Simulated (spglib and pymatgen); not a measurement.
Li₃VO₄ in Pmn2₁

```cif
data_Li6O8V2
_chemical_formula_sum 'Li6 V2 O8'
_space_group_name_H-M_alt 'Pmn21'
_space_group_IT_number 31
_space_group_name_Hall 'P 2ac -2'
_cell_length_a 6.28072
_cell_length_b 5.41504
_cell_length_c 4.91455
_cell_angle_alpha 90.000
_cell_angle_beta 90.000
_cell_angle_gamma 90.000
loop_
_space_group_symop_operation_xyz
  'x, y, z'
  '-x+1/2, -y, z+1/2'
  '-x, y, z'
  'x+1/2, -y, z+1/2'
loop_
_atom_site_label
_atom_site_type_symbol
_atom_site_symmetry_multiplicity
_atom_site_Wyckoff_symbol
_atom_site_fract_x
_atom_site_fract_y
_atom_site_fract_z
_atom_site_occupancy
Li1 Li 4 b 0.24706 0.66752 0.00991 1
Li2 Li 2 a 0.50000 0.16596 0.01163 1
V1 V 2 a 0.00000 0.16941 0.00101 1
O1 O 4 b 0.22612 0.32018 0.11110 1
O2 O 2 a 0.00000 0.17237 0.65136 1
O3 O 2 a 0.00000 0.86693 0.10978 1
```

Problem. Do the factor-group analysis of the Γ-point phonons.

Solution. Point group mm2, 16 atoms in the primitive cell, 48 modes. Γ = 14A1 + 10A2 + 10B1 + 14B2. Acoustic: A1 + B1 + B2. IR active: 13A1 + 9B1 + 13B2. Raman active: 13A1 + 10A2 + 9B1 + 13B2. Silent: none. (Labels as in phonopy's character tables, standard setting.)

The structure is the DFT-relaxed one (GGA, GGA+U or r2SCAN) of Materials Project entry mp-19219. (spglib and pymatgen; tolerance 0.01 Å.)
